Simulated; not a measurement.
# Worked sum: formation energy of BaFeO3 (cubic perovskite, Pm-3m) from the elements

Subject: the formation energy of BaFeO3 (cubic perovskite, Pm-3m) from the elements. Reaction: Fe (bcc) + Ba (bcc) + 3/2 O2 (gas) → BaFeO3 (cubic perovskite). A negative value means that the right-hand side lies lower. The value is per atom of the solid.

BaFeO3 (cubic perovskite, Pm-3m), 5 atoms in the cell; this is a cell whose start was taken from, or built on, an entry of a structure database, and that this text hasn't matched to a measured one; metallic (partly filled levels) with PBE; spin state with PBE: net moment 3.7 μB a cell. Conventional cell: a = b = c = 3.953 Å, α = β = γ = 90.00°.

Fe (bcc, Im-3m), 1 atom in the cell; spin state with PBE: net moment 2.2 μB a cell.

Setting: static, neutral cells (PAW) whose structures rest at the PBE level. The program runs with its default PAW set. Other levels take these structures. The lattices are those relaxed with PBE, so at other levels the solids can be strained. A dispersion term (D3(BJ), or D4 for r2SCAN) was computed beside these levels and is taken off wherever the name lacks it. The PAW files were made for PBE and serve at the other functionals too. Space groups of crystals are read within 0.01 Å. Spin-orbit coupling is left out. No Hubbard U is applied. No search over spin orders was made beyond those shown. Where moments are parallel, another order may lie lower. The state moves with the level: Fe (bcc) has a net moment of 2.6 μB with r2SCAN and 2.2 μB with PBE.

Total energies of the cells in eV, at zero smearing width. They compare only within one column; the weights balance every element.

| cell | atoms | weight | r2SCAN |
|---|---|---|---|
| BaFeO3 (cubic perovskite) | 5 | +1 | -12159.27940 |
| Fe (bcc) | 1 | −1 | -4485.88384 |
| Ba (bcc) | 1 | −1 | -5964.45722 |
| O2 (gas) | 2 | −3/2 | -1131.96020 |

r2SCAN: (-12159.27940) − (-4485.88384) − (-5964.45722) − 3/2 × (-1131.96020) = -10.998 eV; dividing by 5 atoms gives -2.20 eV/atom.

What follows from the r2SCAN value: A formula unit of BaFeO3 has 5 atoms, so it forms with -2.1996 × 5 = -10.998 eV, or -1061.1 kJ/mol at 96.485 kJ/mol per eV.
